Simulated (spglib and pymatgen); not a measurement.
Data:

```xyz
17
Lattice="-4.1531 4.1531 4.1531 4.1531 -4.1531 4.1531 4.1531 4.1531 -4.1531" Properties=species:S:1:pos:R:3 pbc="T T T"
Yb     2.0765     2.0765    -2.0765
Yb     2.0765    -2.0765     2.0765
Yb     2.0765     2.0765     2.0765
Yb    -2.0765     2.0765     2.0765
Ge     0.0000     0.0000     5.7423
Ge     0.0000     0.0000     2.5638
Ge     5.7423     0.0000     0.0000
Ge     2.5638     0.0000     0.0000
Ge     0.0000     5.7423     0.0000
Ge     0.0000     2.5638     0.0000
Os     0.0000     4.1531     2.0765
Os     4.1531     0.0000     2.0765
Os     2.0765     0.0000     4.1531
Os     2.0765     4.1531     0.0000
Os     4.1531     2.0765     0.0000
Os     0.0000     2.0765     4.1531
Os     0.0000     0.0000     0.0000
```

Problem. Determine the space group and list the independent atoms.

Solution. Cubic, point group m-3m, Pearson symbol cI34; the primitive cell holds 17 atoms. Sites, in one of the equivalent choices of origin:

Space group Im-3m (No. 229); a = 8.306 Å, b = 8.306 Å, c = 8.306 Å, α = 90.00°, β = 90.00°, γ = 90.00°

```tsv
atom	site	symmetry	x	y	z
Yb	8c	.-3m	0.2500	0.2500	0.2500
Ge	12e	4m.m	0.0000	0.0000	0.3087
Os	12d	-4m.2	0.0000	0.2500	0.5000
Os	2a	m-3m	0.0000	0.0000	0.0000
```

Coordinates from mp-1190084 of the Materials Project (computed, not measured). Worked out with spglib and pymatgen to 0.01 Å.
